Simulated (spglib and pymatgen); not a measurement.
Given:

```cif
data_Zn4Zr2
_chemical_formula_sum 'Zr2 Zn4'
_space_group_name_H-M_alt 'P 1'
_space_group_IT_number 1
_cell_length_a 5.20224
_cell_length_b 5.20224
_cell_length_c 5.20224
_cell_angle_alpha 60.000
_cell_angle_beta 60.000
_cell_angle_gamma 60.000
loop_
_space_group_symop_operation_xyz
  'x, y, z'
loop_
_atom_site_label
_atom_site_type_symbol
_atom_site_fract_x
_atom_site_fract_y
_atom_site_fract_z
_atom_site_occupancy
Zr1 Zr 0.25000 0.25000 0.25000 1
Zr2 Zr 0.00000 0.00000 0.00000 1
Zn1 Zn 0.62500 0.12500 0.62500 1
Zn2 Zn 0.62500 0.62500 0.62500 1
Zn3 Zn 0.12500 0.62500 0.62500 1
Zn4 Zn 0.62500 0.62500 0.12500 1
```

Problem. Determine the space group and list the independent atoms.

Solution. Cubic, point group m-3m, Pearson symbol cF24, cubic Laves (MgCu2 type) structure; the primitive cell holds 6 atoms. Sites, in one of the equivalent choices of origin:

Space group Fd-3m, origin choice 1 (No. 227); a = b = c = 7.3571 Å, α = β = γ = 90.00°

| atom | site | symmetry | x | y | z |
|---|---|---|---|---|---|
| Zr | 8b | -43m | 0.5000 | 0.5000 | 0.5000 |
| Zn | 16c | .-3m | 0.1250 | 0.1250 | 0.1250 |

Structure: Materials Project mp-1401, relaxed with DFT. Analysis: spglib and pymatgen, 0.01 Å.
